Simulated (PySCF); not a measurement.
Members of the series nitrenes, diatomics and small unsaturated species; each row names its spin state. All species are isolated molecules in the gas phase. One relaxed conformer stands for each flexible species; it need not be the lowest. Strings in code marks are SMILES.

Method: B3LYP-D3(BJ)/def2-TZVP run with PySCF. All candidates: neutral, multiplicity 3. B3LYP has the VWN-RPA correlation part, as in Gaussian. 

```yaml
highest_occupied_spin_orbital: -5.82 eV
dipole_moment: 0.73 D
```

**Question.** Identify which member has these values.
A. `[NH]` (lower triplet)
B. `C=[SiH2]` (excited triplet)
C. `[F][Al]` (excited triplet)
D. `C=C` (excited triplet)

**Answer.** B, `C=[SiH2]` (excited triplet). The others give `C=C` (excited triplet): -5.94 eV, 0.00 D; `[NH]` (lower triplet): -9.29 eV, 1.59 D; `[F][Al]` (excited triplet): -3.89 eV, 1.91 D
